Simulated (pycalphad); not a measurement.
All values are pycalphad results on the COST 507 light-alloy database (1999) (1 atm), not direct measurements. The database dates from 1999; later assessments differ in places, in temperatures and in the compounds included. Phase fractions are per mole of atoms. Kinetics are ignored, which matters at the lower temperatures.

Q: Give the equilibrium state of Al-0.06Mg-0.9Mn (at.%) at 400 K.

A: 
```
T = 400.00 K, P = 101325 Pa, N = 1 mol of atoms
G = -12670 J/mol, H = 1431 J/mol, S = 35.25 J/(mol K)  (SER reference)
chemical potentials (J/mol): Al -11712, Mg -29910, Mn -117023
phase             fraction      x(Al)      x(Mg)      x(Mn)
FCC_A1              0.8830     0.9993    0.00068   4.37e-08
AL12MN              0.1170     0.9231       none     0.0769
```

Q: Give the equilibrium state of Al-0.06Mg-0.9Mn (at.%) at 900 K.

A: fcc, fraction 0.973, with 0.06 Mg, 0.53 Mn at.%; AL6MN, fraction 0.027, with no Mg, 14.3 Mn at.%.

Database names, with the compositions (at.%) that they take in these runs: AL6MN: Al 86 Mn 14; AL12MN: Al 92 Mn 8. FCC_A1 is fcc. An entry "none" or "no" means that the model of the phase leaves that element out.
